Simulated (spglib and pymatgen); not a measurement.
```
CELL_PARAMETERS angstrom
     -2.05315     2.05315     5.02463
      2.05315    -2.05315     5.02463
      2.05315     2.05315    -5.02463
ATOMIC_POSITIONS crystal
  Eu 0.00000 0.00000 0.00000
  Ni 0.25000 0.75000 0.50000
  Ni 0.75000 0.25000 0.50000
  Ge 0.63527 0.63527 0.00000
  Ge 0.36473 0.36473 0.00000
```

### Question
Compute the reciprocal basis b1, b2, b3 (a_i·b_j = 2π δ_ij).

### Answer
rows in 1/Å:
```
0.0000  1.5301  0.6252
1.5301  0.0000  0.6252
1.5301  1.5301  0.0000
```

Zone volume 2.928 Å⁻³.

### Question
How many irreducible k-points remain of a Γ-centred 8×8×8 mesh, with time reversal?

### Answer
59 of 512.

The structure is the DFT-relaxed one (GGA, GGA+U or r2SCAN) of Materials Project entry mp-3333. By spglib and pymatgen, symprec 0.01 Å.
